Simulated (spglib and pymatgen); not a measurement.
**Ta$_{5}$Ga$_{3}$ in P6₃/mcm**

Space group P6₃/mcm (No. 193); a = 7.741 Å, b = 7.741 Å, c = 5.284 Å, α = 90.00°, β = 90.00°, γ = 120.00°

```tsv
atom	site	symmetry	x	y	z
Ta	4d	3.2	0.3333	0.6667	0.0000
Ta	6g	m2m	0.2469	0.2469	0.7500
Ga	6g	m2m	0.3943	0.3943	0.2500
```

### Question
Describe the stacking of atomic layers parallel to (100) and the surface mesh of an ideal cut.

### Answer
Surface mesh 5.284 Å × 7.741 Å, angle 90.0°, area 40.90 Å². The stacking repeats (up to a lateral shift) every 6.704 Å. Layers (atoms within 0.1 Å grouped), per mesh:

| layer | height (Å) | atoms | gap to next (Å) |
|---|---|---|---|
| 1 | 0.00 | Ga2 Ta2 | 1.66 |
| 2 | 1.66 | Ta2 | 0.58 |
| 3 | 2.23 | Ta2 | 0.41 |
| 4 | 2.64 | Ga2 | 1.42 |
| 5 | 4.06 | Ga2 | 0.41 |
| 6 | 4.47 | Ta2 | 0.58 |
| 7 | 5.05 | Ta2 | 1.66 |

The structure is the DFT-relaxed one (GGA, GGA+U or r2SCAN) of Materials Project entry mp-30668. (spglib and pymatgen; tolerance 0.01 Å.)
